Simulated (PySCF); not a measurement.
Gas-phase reaction: 2 CH2FCF3 = CH4 + 4 F2 + 3 C

Computed with PySCF and rigid-rotor harmonic-oscillator thermochemistry at 1 bar. † marks an energy on the PBE0/def2-TZVP geometry and frequencies; other levels use their own. 6-31G* has spherical d functions here. Open shells (unrestricted): C (multiplicity 3); the rest are closed-shell singlets. Spin-orbit splitting is ignored; it lowers the true energy and changes the entropy of C.

r2SCAN/def2-TZVP† gives ΔH°(298 K) = 3940 kJ.

Q: What do HF/6-31G*, PBE/def2-TZVP†, PBE0/def2-TZVP give?

A: HF/6-31G*: 3539 kJ; PBE/def2-TZVP†: 3921 kJ; PBE0/def2-TZVP: 3983 kJ. For scale, ΔH°(298 K) is 3940 kJ at this level, 3939 kJ at ωB97M-V/def2-TZVP†, and runs from 3539 to 4401 kJ over the 20 levels computed.
